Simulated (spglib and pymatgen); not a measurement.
```cif
data_Ba6O18Sb4Sr2
_chemical_formula_sum 'Ba6 Sr2 Sb4 O18'
_space_group_name_H-M_alt 'P-1'
_space_group_IT_number 2
_space_group_name_Hall '-P 1'
_cell_length_a 6.17291
_cell_length_b 6.18030
_cell_length_c 15.37469
_cell_angle_alpha 91.140
_cell_angle_beta 91.889
_cell_angle_gamma 119.419
loop_
_atom_site_label
_atom_site_type_symbol
_atom_site_symmetry_multiplicity
_atom_site_Wyckoff_symbol
_atom_site_fract_x
_atom_site_fract_y
_atom_site_fract_z
_atom_site_occupancy
Ba1 Ba 2 i 0.31900 0.64740 0.40680 1
Ba2 Ba 2 i 0.34400 0.66920 0.09720 1
Ba3 Ba 2 i 0.97960 0.00200 0.25050 1
Sr1 Sr 1 a 0.00000 0.00000 0.00000 1
Sr2 Sr 1 b 0.00000 0.00000 0.50000 1
Sb1 Sb 2 i 0.69910 0.36040 0.15610 1
Sb2 Sb 2 i 0.63680 0.30520 0.34320 1
O1 O 2 i 0.22390 0.41970 0.56870 1
O2 O 2 i 0.89410 0.22630 0.10240 1
O3 O 2 i 0.74050 0.09280 0.40420 1
O4 O 2 i 0.43060 0.24480 0.06550 1
O5 O 2 i 0.53580 0.49180 0.24700 1
O6 O 2 i 0.09880 0.30660 0.88870 1
O7 O 2 i 0.30090 0.14690 0.38710 1
O8 O 2 i 0.05090 0.53610 0.72920 1
O9 O 2 i 0.51650 0.05320 0.23170 1
```

Task: Decompose the zone-centre vibrations into irreducible representations and say which are IR or Raman active.

Result: Point group -1, 30 atoms in the primitive cell, 90 modes. Γ = 42Ag + 48Au. Acoustic: 3Au. IR active: 45Au. Raman active: 42Ag. Silent: none. (Labels as in phonopy's character tables, standard setting.)

Structure: Materials Project mp-555078, relaxed with DFT. Worked out with spglib and pymatgen to 0.01 Å.
